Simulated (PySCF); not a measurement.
Gas-phase reaction: 3 CHCl₂ ⇌ CH₃CCl₃ + CCl₃

Computed with PySCF and rigid-rotor harmonic-oscillator thermochemistry at 1 bar. † marks an energy on the PBE0/def2-TZVP geometry and frequencies. Open shells (unrestricted): CHCl₂ (multiplicity 2), CCl₃ (multiplicity 2); the rest are closed-shell singlets. B3LYP is the form with VWN-RPA correlation. CHCl₂: computed as isolated molecules; such fragments, hydroxides, amides, oligomers or adducts are transient or little studied in the gas.

B3LYP/def2-TZVP† gives ΔH°(298 K) = -283 kJ.

What do ωB97X-V/def2-TZVP†, BLYP/def2-TZVP†, M06-2X/def2-TZVP† give?

ωB97X-V/def2-TZVP†: -328 kJ; BLYP/def2-TZVP†: -272 kJ; M06-2X/def2-TZVP†: -334 kJ. For scale, ΔH°(298 K) is -283 kJ at this level, -336 kJ at ωB97M-V/def2-TZVP†, and runs from -424 to -199 kJ over the 20 levels computed.
